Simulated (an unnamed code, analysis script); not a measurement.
# EuO: spin spirals and exchange, part 2 of 2

Wanted: E(q) and the moments of EuO along a path through the zone.

unnamed code; LDA, PAW set soft_1 (files made for PBE).

So far. Step 2 (Starting state): The run ends ferromagnetic, with a net moment of 6.92 μB a cell. With one Eu atom carrying the moment, parallel order of its images is forced by the cell, not found. Step 3 (Mesh refined): The run ends ferromagnetic, with a net moment of 6.93 μB a cell, against 6.92 μB on the first mesh.

## 4. q = (0, 0, 0)

Level of this step: unnamed-code DFT, spin spiral by the generalised Bloch theorem, no spin-orbit coupling; LDA, PAW set soft_1; PAW set soft_1 (unnamed code).

The reference is the same input at q = 0, so that basis and exchange-correlation form match those at other q. Every q is chosen so that q/2 is a mesh vector: every spiral then samples the k-points of q = 0, and much mesh noise cancels.

File input.yaml:

```yaml
crystal:
  lattice:
    - [0.0, 2.57195, 2.57195]
    - [2.57195, 0.0, 2.57195]
    - [2.57195, 2.57195, 0.0]
  atoms:
    - { symbol: Eu, position: [0.0, 0.0, 0.0], spin: 6.59, spin_axis: [1.0, 0.0, 0.0] }
    - { symbol: O, position: [0.5, 0.5, 0.5] }
kpoints:
  mp_grid: { grid: [12, 12, 12] }
hamiltonian:
  xc: lda
  pseudopotentials: { kind: paw, paw: { folder: soft_1 }, xc_functional: pbe }
scf:
  occupations: { method: fermi_dirac, width: 0.05 }
  max_iter: 120
  convergence: { dr2_threshold: 1.0e-08 }
  lower_state_search: "off"
basis:
  ecutwfc: 420.0
magnetization:
  noncollinear: true
  spin_spiral: { q: [0.0, 0.0, 0.0] }
checkpoint:
  read: start
```

Run with:

```console
dft run input.yaml --threads 1 --pin off --max-ram 2048MiB --backend cpu --events-out ev --progress --plain --runs-dir out
```

Numbers of over 12 decimals in the logs are rounded to 6 here.

The program printed:

```text
Warning: checkpoint.read: spin treatment differs: saved collinear, current noncollinear; the saved charge density seeds this run and the saved magnetisation is carried along the axis that this deck's starting moments share; the saved density holds an absolute magnetisation of 7.1e0 μB; saved orbitals and DFT+U occupations are not carried; the saved PAW projector densities are carried along that axis
Warning: checkpoint.read: magnetization.spin_spiral differs: saved none, current q = [0, 0, 0]; the saved state is no spin spiral's: the SCF starts from none of its orbitals and from its density, each atom's moment turned about z as a whole to its place on this deck's spiral. A spiral's own state at q: [0, 0, 0] serves better
band count auto-derived: 38, from the close of a first SCF at 32 (N_el = 23.0; filled up to band 23; 32 by the electrons, moments and atoms)
[...]
Crystal: 2 atoms, lattice volume = 34.027 Å³
Basis set: ecut = 420 eV, 645 PW (Γ)
Bands: 32, of which v1, the nominal top of the filled ones, is band 23 counted from 1 (22 counted from 0)
Symmetry: 48 space group operations
k-points: 72 of 1728
Spin spiral: q = (0, 0, 0) of the reciprocal vectors; moments are told in the frame that turns with it, a site's in that at the site
[...]
SCF iter   1: F=—  HF=-9124.580980 eV  |F-HF|=—  |Δ(HF+E_count)|=         —  Δρ=6.65e-4  dr2=1.05e-4  dr2_m=3.45e-5  ethr=2.09e-7  |M|=6.92e0 ∫|m|=7.08e0 μB  |m|>n=0.0e0 m-floor=0.0e0 τ_xc=4.0e-32  β_m=0.30  ⟨swp⟩=3.8  Hψ=15808  notcnv=0
eigensolver tolerance schedule calibrated: the retry pair's looser diagonalisation under-reported the residual by θ = 0.54 (0.13/decade); ethr = c·dr2/N_el runs at the constant in force after the calibration composes with the one it found (an armed cap, an earlier calibration), c = 5.9e-2
[...]
spin=Noncollinear: Kerker preconditioning applied to the charge; magnetization (m_x, m_y, m_z) channels mix plain (no charge-response kernel on spin).
SCF iter   2: F=—  HF=-9124.580974 eV  |F-HF|=—  |Δ(HF+E_count)|=   5.69e-6  Δρ=2.29e-4  dr2=7.87e-6  dr2_m=4.09e-6  ethr=2.09e-7  |M|=6.92e0 ∫|m|=7.08e0 μB  |m|>n=0.0e0 m-floor=0.0e0 τ_xc=1.1e-25  β_m=0.26  ⟨swp⟩=2.5  Hψ=3945  notcnv=0
[...]
SCF iter   8: F=-9124.580975 eV  HF=-9124.580975 eV  |F-HF|=2.73e-11  |Δ(HF+E_count)|=  6.15e-10  Δρ=3.28e-7  dr2=3.92e-11  dr2_m=4.58e-12  ethr=2.57e-11  |M|=6.92e0 ∫|m|=7.08e0 μB  |m|>n=0.0e0 m-floor=0.0e0 τ_xc=3.4e-25  ⟨swp⟩=1.6  Hψ=6505  notcnv=0
SCF 1, on 32 bands, converged in 8 iterations: F = -9124.580975 eV; the run's SCF on all bands comes behind
[...]
The result of the SCF on 32 bands, without forces or a stress, told ahead of the SCF on all bands, whose result is the run's:
SCF converged after 8 iterations
Magnetization: |M| = 6.9178 μB,  M = (+6.9178, +0.0000, +0.0000) μB
Absolute magnetization: 7.0806 μB (∫|m|, with the PAW one-centre terms)
  site 0: m = (+6.5864, +0.0000, +0.0000) μB, |m| = 6.5864 μB  (R = 1.06 Å)
  site 1: m = (-0.0635, -0.0000, +0.0000) μB, |m| = 0.0635 μB  (R = 1.06 Å)
Free energy (F): -9124.580975 eV
[...]
Internal energy: -9124.566388 eV  (E = F + TS)
E sigma→0 (E₀):  -9124.573682 eV
Entropy (-TS):   -0.014587 eV (-7.294 meV/atom)
Fermi energy:    13.461073 eV
[...]
--- Band table (eV; the first three rows and the last of 72) ---
  k-point 0: bands = [... 19 lower, 13.2092, 13.2092, 13.4955, 13.4955, 13.4955, 13.8468, 15.0913, 15.0913, ... 5 higher]
  k-point 1: bands = [... 19 lower, 13.2097, 13.3298, 13.4483, 13.4483, 13.6129, 14.1924, 15.1153, 15.2595, ... 5 higher]
  k-point 2: bands = [... 19 lower, 13.2113, 13.2883, 13.3510, 13.3510, 14.4332, 15.0549, 15.1934, 15.5498, ... 5 higher]
  k-point 71: bands = [... 19 lower, 13.0550, 13.1459, 13.1604, 13.1740, 15.3826, 15.3826, 15.5548, 15.5548, ... 5 higher]
Bands: 38, of which v1, the nominal top of the filled ones, is band 23 counted from 1 (22 counted from 0)
[...]
SCF iter   2: F=-9124.580975 eV  HF=-9124.580975 eV  |F-HF|=3.64e-11  |Δ(HF+E_count)|=   1.65e-8  Δρ=4.04e-7  dr2=3.81e-11  dr2_m=1.27e-11  ethr=1.00e-12  |M|=6.92e0 ∫|m|=7.08e0 μB  |m|>n=0.0e0 m-floor=0.0e0 τ_xc=3.1e-25  ⟨swp⟩=7.1  Hψ=10306  notcnv=0
SCF 2 converged in 2 iterations: F = -9124.580975 eV  dr2 = 3.81e-11
SCF converged after 10 iterations (8 of them on 32 bands)
Magnetization: |M| = 6.9178 μB,  M = (+6.9178, +0.0000, +0.0000) μB
Absolute magnetization: 7.0806 μB (∫|m|, with the PAW one-centre terms)
  site 0: m = (+6.5864, +0.0000, +0.0000) μB, |m| = 6.5864 μB  (R = 1.06 Å)
  site 1: m = (-0.0635, +0.0000, +0.0000) μB, |m| = 0.0635 μB  (R = 1.06 Å)
Free energy (F): -9124.580975 eV
[...]
Internal energy: -9124.566388 eV  (E = F + TS)
E sigma→0 (E₀):  -9124.573682 eV
Entropy (-TS):   -0.014587 eV (-7.294 meV/atom)
Fermi energy:    13.461065 eV
[...]
--- Band table (eV; the first three rows and the last of 72) ---
  k-point 0: bands = [... 19 lower, 13.2092, 13.2092, 13.4955, 13.4955, 13.4955, 13.8468, 15.0913, 15.0913, ... 11 higher]
  k-point 1: bands = [... 19 lower, 13.2097, 13.3298, 13.4483, 13.4483, 13.6129, 14.1924, 15.1153, 15.2595, ... 11 higher]
  k-point 2: bands = [... 19 lower, 13.2113, 13.2883, 13.3510, 13.3510, 14.4332, 15.0549, 15.1934, 15.5498, ... 11 higher]
  k-point 71: bands = [... 19 lower, 13.0550, 13.1458, 13.1604, 13.1740, 15.3826, 15.3826, 15.5548, 15.5548, ... 11 higher]
```

Wall time 51 s (1 thread of Arm Neoverse V2, shared host); peak memory 0.41 GiB.

The largest moment is 6.59 μB, against 6.59 μB in the collinear run.

## 5. q = (0.167, 0, 0.167)

Only q changes. The cell stays that of the crystal, since the generalised Bloch theorem carries the rotation from cell to cell.

Edit input.yaml of step 4 so:

```diff
@@ -22,3 +22,3 @@
   noncollinear: true
-  spin_spiral: { q: [0.0, 0.0, 0.0] }
+  spin_spiral: { q: [0.16666667, 0.0, 0.16666667] }
 checkpoint:
```

The program printed:

```text
[...]
Crystal: 2 atoms, lattice volume = 34.027 Å³
Basis set: ecut = 420 eV, 645 PW (Γ)
Bands: 32, of which v1, the nominal top of the filled ones, is band 23 counted from 1 (22 counted from 0)
Symmetry: 8 space group operations
k-points: 163 of 1728
[...]
SCF iter   9: F=-9124.578794 eV  HF=-9124.578794 eV  |F-HF|=3.77e-10  |Δ(HF+E_count)|=  1.58e-10  Δρ=1.33e-6  dr2=3.63e-10  dr2_m=1.00e-10  ethr=4.35e-11  |M|=6.82e0 ∫|m|=7.01e0 μB  |m|>n=0.0e0 m-floor=0.0e0 τ_xc=3.6e-18  ⟨swp⟩=5.6  Hψ=18437  notcnv=0
SCF 1, on 32 bands, converged in 9 iterations: F = -9124.578794 eV; the run's SCF on all bands comes behind
[...]
SCF converged after 9 iterations
Magnetization: |M| = 6.8153 μB,  M = (+6.8153, +0.0000, +0.0000) μB
Absolute magnetization: 7.0145 μB (∫|m|, with the PAW one-centre terms)
  site 0: m = (+6.5704, +0.0000, +0.0000) μB, |m| = 6.5704 μB  (R = 1.06 Å)
  site 1: m = (-0.0563, -0.0000, +0.0000) μB, |m| = 0.0563 μB  (R = 1.06 Å)
Free energy (F): -9124.578794 eV
[...]
Internal energy: -9124.563652 eV  (E = F + TS)
E sigma→0 (E₀):  -9124.571223 eV
Entropy (-TS):   -0.015143 eV (-7.571 meV/atom)
Fermi energy:    13.423474 eV
[...]
--- Band table (eV; the first three rows and the last of 163) ---
  k-point 0: bands = [... 19 lower, 13.1786, 13.3892, 13.4441, 13.4441, 13.6169, 14.2173, 14.7358, 15.3882, ... 5 higher]
  k-point 1: bands = [... 19 lower, 13.1751, 13.3584, 13.3732, 13.4065, 13.7696, 14.6291, 14.7927, 15.3225, ... 5 higher]
  k-point 2: bands = [... 19 lower, 13.1795, 13.2673, 13.3191, 13.3229, 14.2717, 14.9496, 15.2215, 15.5429, ... 5 higher]
  k-point 162: bands = [... 19 lower, 13.0447, 13.0683, 13.0683, 13.3291, 13.3710, 13.3710, 16.6512, 17.3719, ... 5 higher]
Bands: 38, of which v1, the nominal top of the filled ones, is band 23 counted from 1 (22 counted from 0)
[...]
SCF iter   1: F=—  HF=-9124.578794 eV  |F-HF|=—  |Δ(HF+E_count)|=         —  Δρ=2.02e-6  dr2=7.80e-10  dr2_m=3.28e-10  ethr=5.04e-8  |M|=6.82e0 ∫|m|=7.01e0 μB  |m|>n=0.0e0 m-floor=0.0e0 τ_xc=3.6e-18  β_m=0.30  ⟨swp⟩=5.0  Hψ=53489  notcnv=0
eigensolver tolerance schedule: the retry pair's looser diagonalisation over-reported the residual by 14869.63 of it (diagonalisation noise at 0.32 of the residual, at the tolerance the schedule requests for it); recorded, not acted on — ethr = c·dr2/N_el stays at c = 1.0e-1
[...]
SCF iter   2: F=—  HF=-9124.578794 eV  |F-HF|=—  |Δ(HF+E_count)|=   2.43e-7  Δρ=1.21e-6  dr2=3.64e-10  dr2_m=5.82e-11  ethr=3.39e-12  |M|=6.82e0 ∫|m|=7.01e0 μB  |m|>n=0.0e0 m-floor=0.0e0 τ_xc=3.5e-18  β_m=0.35  ⟨swp⟩=9.5  Hψ=33399  notcnv=0
SCF iter   3: F=-9124.578794 eV  HF=-9124.578794 eV  |F-HF|=1.40e-10  |Δ(HF+E_count)|=  3.82e-11  Δρ=8.82e-7  dr2=2.47e-10  dr2_m=5.57e-11  ethr=1.58e-12  |M|=6.82e0 ∫|m|=7.01e0 μB  |m|>n=0.0e0 m-floor=0.0e0 τ_xc=3.6e-18  ⟨swp⟩=2.0  Hψ=20312  notcnv=0
SCF 2 converged in 3 iterations: F = -9124.578794 eV  dr2 = 2.47e-10
SCF converged after 12 iterations (9 of them on 32 bands)
Magnetization: |M| = 6.8153 μB,  M = (+6.8153, +0.0000, +0.0000) μB
Absolute magnetization: 7.0145 μB (∫|m|, with the PAW one-centre terms)
  site 0: m = (+6.5703, +0.0000, +0.0000) μB, |m| = 6.5703 μB  (R = 1.06 Å)
  site 1: m = (-0.0563, -0.0000, +0.0000) μB, |m| = 0.0563 μB  (R = 1.06 Å)
Free energy (F): -9124.578794 eV
[...]
Internal energy: -9124.563651 eV  (E = F + TS)
E sigma→0 (E₀):  -9124.571223 eV
Entropy (-TS):   -0.015143 eV (-7.571 meV/atom)
Fermi energy:    13.423490 eV
[...]
--- Band table (eV; the first three rows and the last of 163) ---
  k-point 0: bands = [... 19 lower, 13.1786, 13.3892, 13.4441, 13.4441, 13.6169, 14.2173, 14.7358, 15.3882, ... 11 higher]
  k-point 1: bands = [... 19 lower, 13.1751, 13.3584, 13.3732, 13.4065, 13.7696, 14.6291, 14.7927, 15.3225, ... 11 higher]
  k-point 2: bands = [... 19 lower, 13.1795, 13.2673, 13.3191, 13.3229, 14.2717, 14.9496, 15.2215, 15.5429, ... 11 higher]
  k-point 162: bands = [... 19 lower, 13.0447, 13.0683, 13.0683, 13.3291, 13.3711, 13.3711, 16.6512, 17.3719, ... 11 higher]
```

Wall time 2.4 min (1 thread); peak memory 0.59 GiB.

The energy of the cell lies 2.18 meV above that at q = 0, and the largest moment is 6.57 μB against 6.59 μB.

## 6. q = (0.167, 0.167, 0.333)

Edit input.yaml of step 5 so:

```diff
@@ -22,3 +22,3 @@
   noncollinear: true
-  spin_spiral: { q: [0.16666667, 0.0, 0.16666667] }
+  spin_spiral: { q: [0.16666667, 0.16666667, 0.33333333] }
 checkpoint:
```

The program printed:

```text
[...]
Crystal: 2 atoms, lattice volume = 34.027 Å³
Basis set: ecut = 420 eV, 645 PW (Γ)
Bands: 32, of which v1, the nominal top of the filled ones, is band 23 counted from 1 (22 counted from 0)
Symmetry: 2 space group operations
k-points: 476 of 1728
[...]
k-point 0: bands = [... 19 lower, 13.1743, 13.3374, 13.3673, 13.3953, 14.0767, 14.5739, 14.8023, 15.3181, ... 11 higher]
  k-point 1: bands = [... 19 lower, 13.1699, 13.3222, 13.3446, 13.3545, 13.8186, 14.9135, 15.2048, 15.4148, ... 11 higher]
  k-point 2: bands = [... 19 lower, 13.1678, 13.2503, 13.3006, 13.3197, 13.8931, 15.1361, 15.2025, 15.7031, ... 11 higher]
  k-point 475: bands = [... 19 lower, 13.1268, 13.1521, 13.1540, 13.1994, 15.2092, 16.0493, 16.6545, 17.0580, ... 11 higher]
[key lines of the parts left out:]
SCF converged after 12 iterations (9 of them on 32 bands)
Magnetization: |M| = 6.7219 μB,  M = (+6.7219, -0.0000, +0.0000) μB
Free energy (F): -9124.571461 eV
Fermi energy:    13.392294 eV
```

Run time: 7.3 min. Hardware: 1 thread; peak memory 1.2 GiB.

The energy of the cell lies 9.51 meV above that at q = 0, and the largest moment is 6.56 μB against 6.59 μB.

## 7. q = (0.333, 0.333, 0.667)

Edit input.yaml of step 6 so:

```diff
@@ -22,3 +22,3 @@
   noncollinear: true
-  spin_spiral: { q: [0.16666667, 0.16666667, 0.33333333] }
+  spin_spiral: { q: [0.33333333, 0.33333333, 0.66666667] }
 checkpoint:
```

The program printed:

```text
[...]
Crystal: 2 atoms, lattice volume = 34.027 Å³
Basis set: ecut = 420 eV, 645 PW (Γ)
Bands: 32, of which v1, the nominal top of the filled ones, is band 23 counted from 1 (22 counted from 0)
Symmetry: 2 space group operations
k-points: 476 of 1728
[...]
k-point 0: bands = [... 19 lower, 13.1835, 13.2355, 13.2480, 13.3000, 14.6645, 15.5995, 15.7083, 15.9154, ... 11 higher]
  k-point 1: bands = [... 19 lower, 13.1849, 13.2243, 13.2470, 13.2805, 14.8155, 15.1518, 15.7807, 15.9039, ... 11 higher]
  k-point 2: bands = [... 19 lower, 13.1777, 13.2037, 13.2424, 13.2580, 14.7242, 15.1695, 15.7325, 15.9555, ... 11 higher]
  k-point 475: bands = [... 19 lower, 13.1556, 13.1599, 13.2557, 13.3179, 13.9384, 14.9367, 15.9766, 16.3471, ... 11 higher]
[key lines of the parts left out:]
SCF converged after 13 iterations (10 of them on 32 bands)
Magnetization: |M| = 6.3214 μB,  M = (+6.3214, -0.0000, +0.0000) μB
Free energy (F): -9124.549025 eV
Fermi energy:    13.393354 eV
```

Wall time 8.6 min (1 thread); peak memory 1.2 GiB.

The energy of the cell lies 31.9 meV above that at q = 0, and the largest moment is 6.53 μB against 6.59 μB.

## 8. q = (0.667, 0.333, 0.667)

Edit input.yaml of step 7 so:

```diff
@@ -22,3 +22,3 @@
   noncollinear: true
-  spin_spiral: { q: [0.33333333, 0.33333333, 0.66666667] }
+  spin_spiral: { q: [0.66666667, 0.33333333, 0.66666667] }
 checkpoint:
```

The program printed:

```text
[...]
Crystal: 2 atoms, lattice volume = 34.027 Å³
Basis set: ecut = 420 eV, 645 PW (Γ)
Bands: 32, of which v1, the nominal top of the filled ones, is band 23 counted from 1 (22 counted from 0)
Symmetry: 2 space group operations
k-points: 476 of 1728
[...]
k-point 0: bands = [... 19 lower, 13.1555, 13.1599, 13.2557, 13.3179, 13.9384, 14.9367, 15.9766, 16.3471, ... 11 higher]
  k-point 1: bands = [... 19 lower, 13.1506, 13.1620, 13.2270, 13.2629, 14.0900, 15.0985, 15.8431, 16.4850, ... 11 higher]
  k-point 2: bands = [... 19 lower, 13.1232, 13.1449, 13.1672, 13.2411, 14.4297, 15.2594, 15.7511, 16.3697, ... 11 higher]
  k-point 475: bands = [... 19 lower, 13.1835, 13.2355, 13.2480, 13.3000, 14.6645, 15.5995, 15.7083, 15.9154, ... 11 higher]
[key lines of the parts left out:]
SCF converged after 13 iterations (10 of them on 32 bands)
Magnetization: |M| = 6.1522 μB,  M = (+6.1522, +0.0000, +0.0000) μB
Free energy (F): -9124.549025 eV
Fermi energy:    13.393335 eV
```

It took 8.6 min on 1 thread; peak memory 1.2 GiB.

The energy of the cell lies 31.9 meV above that at q = 0, and the largest moment is 6.53 μB against 6.59 μB.

The other 6 runs of this kind were made alike; their results stand in the table below.

## 9. Side runs that gave no result

| changed | outcome |
| --- | --- |
| magnetization; crystal.atoms[0].spin | refused or stopped by the program |

## 10. Analysis

| q (reciprocal lattice) | path length (1/Å) | E(q) − E(0) (meV a magnetic atom) | \|m\| Eu no. 1 (μB) |
| --- | --- | --- | --- |
| (0, 0, 0) | 0.000 | 0.00 | 6.59 |
| (0.167, 0, 0.167) | 0.407 | 2.18 | 6.57 |
| (0.333, 0, 0.333) | 0.814 | 19.25 | 6.54 |
| (0.5, 0, 0.5) | 1.221 | 25.18 | 6.53 |
| (0.667, 0.333, 0.667) | 1.797 | 31.95 | 6.53 |
| (0.5, 0.333, 0.667) | 2.150 | 31.98 | 6.53 |
| (0.333, 0.333, 0.667) | 2.503 | 31.95 | 6.53 |
| (0.333, 0.333, 0.5) | 2.855 | 27.24 | 6.54 |
| (0.167, 0.167, 0.333) | 3.208 | 9.51 | 6.56 |
| (0, 0, 0) | 3.784 | 0.00 | 6.59 |
| (0.333, 0.333, 0.333) | 4.489 | 17.77 | 6.55 |
| (0.5, 0.5, 0.5) | 4.841 | 30.31 | 6.54 |

With one magnetic atom a cell, ħω(q) = 4 [E(q) − E(0)] / (M sin²θ) gives frozen-magnon energies, M being the cell's moment at q = 0.

4 [E(q) - E(0)] / (M sin^2 theta), M the cell's moment at q = 0. The magnon branches at the labelled points (meV):

| point | branch 1 |
| --- | --- |
| Γ | 0.0 |
| X | 14.6 |
| halfway | 18.5 |
| Γ | 0.0 |
| L | 17.5 |

The magnon branches as a text plot (rows in meV):

```
   18.1 |                 **************
   17.3 |                                                      **
   16.6 |
   15.8 |                               ****
   15.0 |
   14.3 |            *****
   13.5 |
   12.7 |
   11.9 |
   11.2 |       *****
   10.4 |                                                ******
    9.6 |
    8.9 |
    8.1 |
    7.3 |
    6.5 |
    5.8 |                                   *****
    5.0 |
    4.2 |
    3.5 |
    2.7 |
    1.9 |
    1.2 |  *****
    0.4 |**                                      ********
         Γ             X                            Γ           L
```

## 11. Fit by Heisenberg shells

For rigid moments E(q) is a sum of cosines over neighbour shells, so a fit gives the couplings, and from them an ordering temperature.

E = −Σ J e·e over ordered pairs (each pair twice, J > 0 for parallel moments) is fitted to 10 points (copies by symmetry counted).

The fitted shells:

| pair | distance (Å) | neighbours a magnetic atom | J (meV) |
| --- | --- | --- | --- |
| Eu-Eu | 3.637 | 12 | 2.384 |
| Eu-Eu | 5.144 | 6 | 1.103 |
| Eu-Eu | 6.3 | 24 | -0.234 |
| Eu-Eu | 7.275 | 12 | -0.0952 |
| Eu-Eu | 8.133 | 24 | -0.1687 |
| Eu-Eu | 8.909 | 8 | -0.1023 |

This step gave:

- r.m.s. miss of the fit: 0.2572 meV
- ordering temperature, mean field: 183.6 K
- wavevector of the mean-field order: -0.0625, 0.0208, -0.0417 reciprocal lattice

## 12. Summary of results

```
highest frozen magnon on the path : 18.5 meV
lowest point of the path          : q = 0
highest point                     : 32.0 meV a magnetic atom
J of the nearest shell            : 2.38 meV
mean-field temperature            : 184 K
```

In words: No spiral that was run lies below the ferromagnetic state at q = 0, and winding the moments costs up to 32.0 meV a magnetic atom. The fitted model orders at q = (-0.083, -0.021, -0.063), a point that was not run, and the fit puts it within its error of the path's lowest. The moments change by at most 1 % from their size at q = 0, so they are nearly rigid. The fit misses by 0.80 % of the energy range, so the shells describe the path well, though few points can't fix distant couplings. The temperatures are those of classical unit spins, and mean field runs high. The 11 spiral runs took 64 min of wall time, added up. Energies are free energies at a smearing of 0.05 eV, and with partly filled levels differences shift, at times strongly, as the smearing goes to zero. In doubt: the program's search for lower states was switched off, so a lower magnetic state than those reached may exist. On f shells a spiral can end in a higher orbital state at some q, which shows as jumps in E(q).

Comparison with the measured values:

| quantity | measured | LDA, PAW set soft_1 (files made for PBE), mean field on the fit |
| --- | --- | --- |
| ordering temperature (K) | 69 | 184 (+166.1 %) |

Measured values from arxiv:1611.07465 (2016).

Verdict: The ordering temperature is off by +166.1 %: a clear miss. Mean-field temperatures run high for given couplings and spin length. No cell relaxation is part of this session.

[Logs and program files are shortened in this print: banners, set-up blocks, solver, clock and traceback lines can be left out without a mark of their own.]

[Logs are printed without paths, hosts, clocks, repeated set-up lines and the standing remarks that a program may print on its own settings, such as how far it seeks lower states.]

[Hosts, paths, dates, database ids (printed as entryN), source tags and the programs' standing remarks are cut or masked in the printed files.]
